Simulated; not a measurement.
This concerns the energy of one form of VO2 over another. The value is E(A) − E(B), in meV per atom.

A: VO2 (rutile, P4₂/mnm), 6 atoms in the cell; metallic (partly filled levels) with PBE; spin state with PBE: parallel moments, net moment 2.0 μB a cell, k-point mesh 12×8×8 on the run's own vectors.
```
CELL_PARAMETERS angstrom
      0.00000     0.00000     2.83859
      4.58363     0.00000     0.00000
      0.00000     4.58363     0.00000
ATOMIC_POSITIONS crystal
  V  0.00000 0.00000 0.00000
  V  0.50000 0.50000 0.50000
  O  0.00000 0.30003 0.30003
  O  0.00000 0.69997 0.69997
  O  0.50000 0.19997 0.80003
  O  0.50000 0.80003 0.19997
```

B: VO2 (P2₁/c), 12 atoms in the cell; metallic (partly filled levels) with PBE; spin state with PBE: parallel moments, net moment 4.0 μB a cell, k-point mesh 8×8×8 on the run's own vectors.
```
VO2
1.0
    0.00000     4.58314     0.00000
   -2.20568     0.00000     4.92418
    5.38314     0.00000    -0.20382
V O
4 8
Direct
  0.49303   0.73246   0.24736
  0.50697   0.26754   0.75264
  0.99303   0.76754   0.75264
  0.00697   0.23246   0.24736
  0.70235   0.39730   0.10175
  0.29765   0.60270   0.89825
  0.20235   0.10270   0.89825
  0.79765   0.89730   0.10175
  0.19691   0.59759   0.40058
  0.80309   0.40241   0.59942
  0.69691   0.90241   0.59942
  0.30309   0.09759   0.40058
```

Computed with an electronic-structure code (plane waves, PAW), the program's default PAW set, cutoff 420 eV. The structures are at rest with PBE; other levels are single points on them. HSE06 runs on coarser k-point meshes, mended by the PBE difference between the two meshes. Neutral cells; Fermi-Dirac smearing of at most 0.05 eV in the solids, energies taken to zero width. The lattices are those relaxed with PBE, so at other levels the solids can be strained, which adds to the spread. A dispersion term (D3(BJ), or D4 for r2SCAN) was computed beside these levels and is taken off wherever the name lacks it. The PAW files were made for PBE and serve at the other functionals too. Space groups of crystals are read within 0.01 Å. Nuclei at rest; no vibrational terms. No structure search was made; lower ones may exist. The d electrons get no Hubbard U. No search over spin orders was made beyond those shown. The state moves with the level: B is free of partly filled levels with HSE06 but metallic or partly filled with PBE. Where moments are parallel, another order may lie lower.

### Question
Give the value at the level PBE.

### Answer
0 meV/atom for A less B, too close to call.

### Question
What do the other levels give, and how wide is the spread?

### Answer
| Level | value (meV/atom) | less PBE |
|---|---|---|
| HSE06 | 18 | 18 |

The levels shown span 18 meV/atom, from PBE (0) to HSE06 (18).

The program is a code for electronic structure.
